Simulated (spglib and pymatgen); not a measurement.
Space group P2₁/m (No. 11); a = 5.575 Å, b = 7.959 Å, c = 5.752 Å, α = γ = 90.00°, β = 90.37°

```csv
atom,site,symmetry,x,y,z
Ca,2e,m,0.0098,0.2500,0.0438
Ca,2e,m,0.4904,0.2500,0.5621
Ta,2c,-1,0.0000,0.0000,0.5000
Mo,2b,-1,0.5000,0.0000,0.0000
O,4f,1,0.1868,0.0524,0.7858
O,4f,1,0.2896,0.0497,0.3117
O,2e,m,0.0930,0.7500,0.5331
O,2e,m,0.3820,0.7500,0.0483
```

Generate every atomic position in the conventional cell.

20 atoms, in fractional coordinates:

| atom | x | y | z |
|---|---|---|---|
| Ca | 0.0098 | 0.2500 | 0.0438 |
| Ca | 0.9902 | 0.7500 | 0.9562 |
| Ca | 0.4904 | 0.2500 | 0.5621 |
| Ca | 0.5096 | 0.7500 | 0.4379 |
| Ta | 0.0000 | 0.0000 | 0.5000 |
| Ta | 0.0000 | 0.5000 | 0.5000 |
| Mo | 0.5000 | 0.0000 | 0.0000 |
| Mo | 0.5000 | 0.5000 | 0.0000 |
| O | 0.1868 | 0.0524 | 0.7858 |
| O | 0.1868 | 0.4476 | 0.7858 |
| O | 0.8132 | 0.5524 | 0.2142 |
| O | 0.8132 | 0.9476 | 0.2142 |
| O | 0.2896 | 0.0497 | 0.3117 |
| O | 0.2896 | 0.4503 | 0.3117 |
| O | 0.7104 | 0.5497 | 0.6883 |
| O | 0.7104 | 0.9503 | 0.6883 |
| O | 0.0930 | 0.7500 | 0.5331 |
| O | 0.9070 | 0.2500 | 0.4669 |
| O | 0.3820 | 0.7500 | 0.0483 |
| O | 0.6180 | 0.2500 | 0.9517 |

The structure is the DFT-relaxed one (GGA, GGA+U or r2SCAN) of Materials Project entry mp-1366540. By spglib and pymatgen, symprec 0.01 Å.
